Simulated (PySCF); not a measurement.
Gas-phase reaction: CH3OH + 6 C2H2 (acetylene) → CO + 4 C3H4 (allene)

Computed with PySCF and rigid-rotor harmonic-oscillator thermochemistry at 1 bar. Table values come from the NASA 1993 polynomials. 6-31G* has spherical d functions here. All species are closed-shell singlets. B3LYP is the form with VWN-RPA correlation.

PBE0/def2-TZVP gives ΔH°(298 K) = -651.2 kJ.

Task: What does B3LYP/6-31G* give, and where does the table lie?

Result: B3LYP/6-31G*: -687.7 kJ. Table: -515.1 kJ.
